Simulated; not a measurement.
Output of an unnamed-code run (abridged):

```
WARN dft: RAYON_NUM_THREADS=1 ignored (pool sized by the plan → 1); use --threads N
Pseudopotentials: kind: paw
Pseudopotential: Sr, paw, valence charge 10
Pseudopotential: O, paw, valence charge 6
Crystal: 2 atoms, lattice volume = 33.834 Å³
Basis set: ecut = 420.4159175005146 eV, 645 PW (Γ), exchange–correlation on 50×50×50 points (8 copies of the dense FFT grid, shifted against one another)
Bands: 12, of which v1, the nominal top of the filled ones, is band 8 counted from 1 (7 counted from 0)
Symmetry: 8 space group operations
Space group: I4mm (ITA 107), of the structure as read, at distance tolerance 3.2e-5 Å
k-points: 59 of 512 (time reversal used)
PAW frozen core: Sr, regenerated for the run's functional, and the local potential with it
PAW frozen core: O, regenerated for the run's functional, and the local potential with it
Initial density: superposition of atomic densities (neutral atoms: chi_scale 0, normalization atom), corrected by the library's trained network
Initial wavefunctions: pseudopotential atomic-orbital guess
Eigensolver: davidson
Functional: x = pbesol(κ = 0.804, μ = 0.12345679012345678), c = pbesol(β = 0.046)
SCF iter   1: F=—  HF=-4056.127964 eV  |F-HF|=—  |Δ(HF+E_count)|=         —  Δρ=1.46e-2  dr2=6.82e-2  ethr=1.77e-3  ⟨swp⟩=8.4  Hψ=5706  notcnv=0
all-band conjugate gradients solve this SCF's bands
preconditioner: auto → none
SCF iter   2: F=—  HF=-4056.113195 eV  |F-HF|=—  |Δ(HF+E_count)|=   1.48e-2  Δρ=2.41e-3  dr2=2.44e-3  ethr=4.27e-4  ⟨swp⟩=2.1  Hψ=1420  notcnv=0
SCF iter   3: F=—  HF=-4056.112803 eV  |F-HF|=—  |Δ(HF+E_count)|=   3.91e-4  Δρ=5.43e-4  dr2=7.00e-5  ethr=1.53e-5  ⟨swp⟩=2.1  Hψ=893  notcnv=0
SCF iter   4: F=—  HF=-4056.112807 eV  |F-HF|=—  |Δ(HF+E_count)|=   3.89e-6  Δρ=4.09e-5  dr2=2.30e-7  ethr=4.38e-7  ⟨swp⟩=2.3  Hψ=1033  notcnv=0
iter 5 did not close the SCF: its close was put off for the readings that it lacked (scf_convergence_deferred on its scf_iter line)
SCF iter   5: F=-4056.112807 eV  HF=-4056.112807 eV  |F-HF|=2.45e-9  |Δ(HF+E_count)|=   1.33e-7  Δρ=6.43e-6  dr2=5.73e-9  ethr=1.43e-9  ⟨swp⟩=2.6  Hψ=1221  notcnv=0
SCF iter   6: F=-4056.112807 eV  HF=-4056.112807 eV  |F-HF|=2.81e-10  |Δ(HF+E_count)|=   3.91e-9  Δρ=1.24e-6  dr2=3.81e-10  ethr=3.58e-11  ⟨swp⟩=2.3  Hψ=2587  notcnv=0
SCF 1 converged in 6 iterations: F = -4056.112807 eV  dr2 = 3.81e-10
SCF converged after 6 iterations
Free energy (F): -4056.112807 eV
Harris-Foulkes:  -4056.112807 eV  (|F-HF|=2.81e-10)
Internal energy: -4056.112807 eV  (E = F + TS)
E sigma→0 (E₀):  -4056.112807 eV
Fermi energy:    9.449281 eV
--- Per-component energies (eV) ---
  E_band       = -58.680050
  E_kinetic    = 422.075353
  E_local      = -861.126981  (includes V_loc(G=0)·N_el)
  E_nonlocal   = 251.818718
  E_hartree    = 231.502125
  E_xc         = -246.487176
  E_vxc        = -257.623752  (∫ρ·V_xc dr)
  E_paw        = -2796.413291  (= ΣΔE_a)
  E_vpaw       = -76.830072  (= ΣTr[D̂ρ^β])
  E_aug_tail   = 0.002408  (compensation charges beyond the density's cutoff)
  E_ewald      = -1057.653597
  E_core_change = 0.169635  (= ΣΔE_core)
  E_smearing   = -0.000000  (= −TS)
  E_closure    = -0.000000  (closes the sum)
  Σ components = -4056.112807   (vs F -4056.112807, Δ=0.00e0)
--- Forces (eV/Å), atoms counted from 1 ---
  atom   1  Sr    -0.00000000     0.00000000    -0.10043779
  atom   2  O      0.00000000    -0.00000000     0.10042144
  max |Σ_I F_I| component: 1.64e-5 eV/Å
--- Stress (GPa, compression-positive) ---
       -0.666879       0.000000       0.000000
        0.000000      -0.666879       0.000000
        0.000000       0.000000      -0.392622
  P = ⅓ Tr σ = -0.5755 GPa (-5.755 kbar)
  The stress holds the Pulay correction. Without it, at fixed plane waves, as pw.x and ABINIT print it: P = -0.9632 GPa
--- Band table (eV; the first three rows and the last of 59) ---
  k-point 0: bands = ["-24.3361", "-7.1725", "-5.9842", "-5.9842", "-5.9785", "7.8041", "7.8041", "7.8059", "11.6917", "14.0342", "14.0437", "14.0437"]
  k-point 1: bands = ["-24.3152", "-7.5272", "-5.9988", "-5.9969", "-5.6738", "7.3372", "7.6093", "7.6153", "12.4013", "13.8594", "14.3450", "14.3476"]
  k-point 2: bands = ["-24.2643", "-8.0998", "-6.0286", "-6.0271", "-5.2276", "6.5044", "7.1879", "7.1926", "13.7477", "13.9666", "15.1795", "15.1811"]
  k-point 58: bands = ["-24.1487", "-7.2483", "-6.8837", "-6.3689", "-6.3689", "7.4147", "7.7368", "7.7368", "11.0126", "15.6396", "17.9991", "18.0957"]
```

The structure:

```
CELL_PARAMETERS angstrom
      0.00000     2.56710     2.56710
      2.56710     0.00000     2.56710
      2.56710     2.56710     0.00000
ATOMIC_POSITIONS crystal
  Sr 0.00974 0.00974 0.99026
  O  0.50000 0.50000 0.50000
```

Question: Reconstruct the input of this run.

Answer: Other spellings and defaults could give the same log, and not every line can be read from it. The input that was run (DFT, PBEsol, plane waves, default PAW files made with PBE):

Input for the unnamed code:
```yaml
crystal:
  lattice:
    - [0.00000000, 2.56710000, 2.56710000]
    - [2.56710000, 0.00000000, 2.56710000]
    - [2.56710000, 2.56710000, 0.00000000]
  atoms:
    - { symbol: Sr, position: [0.00973900, 0.00973900, -0.00973900] }
    - { symbol: O, position: [0.50000000, 0.50000000, 0.50000000] }
basis:
  ecutwfc: 30.9 Ry
kpoints:
  mp_grid: { grid: [8, 8, 8] }
hamiltonian:
  xc: pbesol
  pseudopotentials: { kind: paw }
scf:
  occupations: { method: fermi_dirac, width: 0.0037 Ry }
output:
  forces: true
  eigenvalues: true
  stress: true
```

The starting cell has typed, rounded lattice constants, without a prior relaxation at this level. Its lattice was rescaled by up to half a per cent. One atom was moved a little off its site on purpose. The unnamed code's pressure includes its estimate of the finite-basis (Pulay) stress.

The unnamed code is a program for electronic structure.
